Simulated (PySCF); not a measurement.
Gas-phase reaction: 2 GeH₃ + 2 Br₂ → 2 GeBr₂ + 3 H₂

Energies from PySCF, thermal terms from the rigid-rotor harmonic-oscillator model, ideal gas at 1 bar. † marks an energy on the PBE0/def2-TZVP geometry and frequencies; other levels use their own. MP2 freezes the core. 6-31G* has spherical d functions here. Open shells (unrestricted): GeH₃ (multiplicity 2); the rest are closed-shell singlets. B3LYP is the form with VWN-RPA correlation. Br, Ge: all electrons, no relativistic terms. GeH₃: computed as isolated molecules; such fragments, hydroxides, amides, oligomers or adducts are transient or little studied in the gas. MP2 isn't extrapolated to the basis-set limit.

```
level               ΔH°(298 K), kJ
------------------  --------------
B3LYP/def2-TZVP†               [?]
BLYP/def2-TZVP†               -672
HF/6-31G*                     -543
MP2/def2-TZVPP†               -649
PBE/def2-TZVP†                -643
LDA/def2-TZVP†                 [?]
ωB97M-V/def2-TZVP†             [?]
```

**Question.** Complete the blanks.

**Answer.** 
- B3LYP/def2-TZVP†, ΔH°(298 K), kJ: -649
- LDA/def2-TZVP†, ΔH°(298 K), kJ: -620
- ωB97M-V/def2-TZVP†, ΔH°(298 K), kJ: -640
